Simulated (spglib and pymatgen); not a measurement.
**Ni10Sn5P3: a form to analyse**

Space group P-1 (No. 2); a = 6.3861 Å, b = 8.2917 Å, c = 10.2375 Å, α = 73.55°, β = 84.42°, γ = 82.89°

```csv
atom,site,symmetry,x,y,z
Ni,2i,1,0.7130,0.2720,0.1997
Ni,2i,1,0.3430,0.3965,0.3059
Ni,2i,1,0.1367,0.8630,0.3764
Ni,2i,1,0.4220,0.0824,0.2939
Ni,2i,1,0.1437,0.3513,0.5486
Ni,2i,1,0.0586,0.4313,0.1275
Ni,2i,1,0.2695,0.2116,0.9635
Ni,1h,-1,0.5000,0.5000,0.5000
Ni,2i,1,0.0567,0.7043,0.2029
Ni,2i,1,0.3973,0.6080,0.0689
Ni,1a,-1,0.0000,0.0000,0.0000
Sn,2i,1,0.3507,0.9124,0.1309
Sn,2i,1,0.2053,0.0501,0.7589
Sn,2i,1,0.5316,0.1822,0.4978
Sn,2i,1,0.2980,0.4493,0.7421
Sn,2i,1,0.0355,0.1824,0.3723
P,2i,1,0.9237,0.2821,0.0162
P,2i,1,0.3935,0.3159,0.1140
P,2i,1,0.1971,0.5927,0.3991
```

Primitive lattice vectors (Å):
```
6.3861  0.0000  0.0000
1.0263  8.2279  0.0000
0.9962  2.7966  9.7976
```

Q: Compute the reciprocal basis b1, b2, b3 (a_i·b_j = 2π δ_ij).

A: rows in 1/Å:
```
 0.9839  -0.1227  -0.0650
 0.0000   0.7636  -0.2180
 0.0000   0.0000   0.6413
```

Zone volume 0.4818 Å⁻³.

Q: How many irreducible k-points remain of a Γ-centred 8×6×6 mesh, with time reversal?

A: 148 of 288.

Structure: Materials Project mp-510445, relaxed with DFT. Worked out with spglib and pymatgen to 0.01 Å.
